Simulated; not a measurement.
Job for the program: R-CCSD(T)/def2-SVPD on FH2Sb (SMILES [F][SbH2]) with ghost functions, monomers drawn apart or pushed together. Elements past Kr take the def2 small-core potentials; no spin–orbit coupling. The run froze 10 orbitals, filled d shells among them.

Input for the program:
```yaml
crystal:
  periodic: [false, false, false]
  atoms:
    - {symbol: F, position_ang: [1.00386528, -0.02922006, 0.91280718]}
    - {symbol: Sb, position_ang: [-0.70696686, -0.00928003, -0.04773142]}
    - {symbol: H, position_ang: [-1.14835051, -1.59500467, 0.44086700]}
    - {symbol: H, position_ang: [0.03980739, -0.65677668, -1.46812291]}
basis:
  gaussian:
    orbitals: def2-SVPD
    ghost_atoms:
      - {symbol: F, position_ang: [-0.71464904, 0.07141339, 3.95504695]}
      - {symbol: Sb, position_ang: [0.96167936, -0.29318930, 4.90739861]}
      - {symbol: H, position_ang: [1.08170828, -1.91046940, 4.34339881]}
      - {symbol: H, position_ang: [0.09451564, -0.84503574, 6.29950348]}
magnetization: {spin_polarized: false}
correlation: {method: ccsd_t, electrons: outside_noble_gas}
scf: {lower_state_search: off}
```

The head of its log:

```
WARN dft: RAYON_NUM_THREADS=1 ignored (pool sized by the plan → 1); use --threads N
Functional definition: HF
these checks for a lower state are left out or cut short: stability, starts, cluster_reference, orbital_swaps, neighbouring_geometries, increment
integrals: 0.32 GiB planned
1250 factors; integrals over basis functions are off by at most 8.1e-4 eV
mean field: 0.37 GiB planned
mean field evaluation 1: about -9244.0366 eV, gradient 2.9e1 eV
mean field evaluation 2: about -9244.0818 eV, gradient 2.9e1 eV
mean field evaluation 4: about -9245.8264 eV, gradient 1.7e0 eV
mean field evaluation 8: about -9245.8464 eV, gradient 1.2e-1 eV
mean field -9245.84661051 eV, -339.7785958765 hartree, gradient 9.8e-7 eV, S^2 0.000000; 0 other end points of the search recorded, 0 dependent functions left out
10 core orbitals not correlated
reference -9245.84661051 eV, -339.7785958765 hartree; 7, 7 occupied and 125, 125 virtual orbitals, 1250 factors
```

Q: Predict the final total energy.

A: -340.1169 hartree (reference determinant -339.7786, T1 diagnostic 0.017).
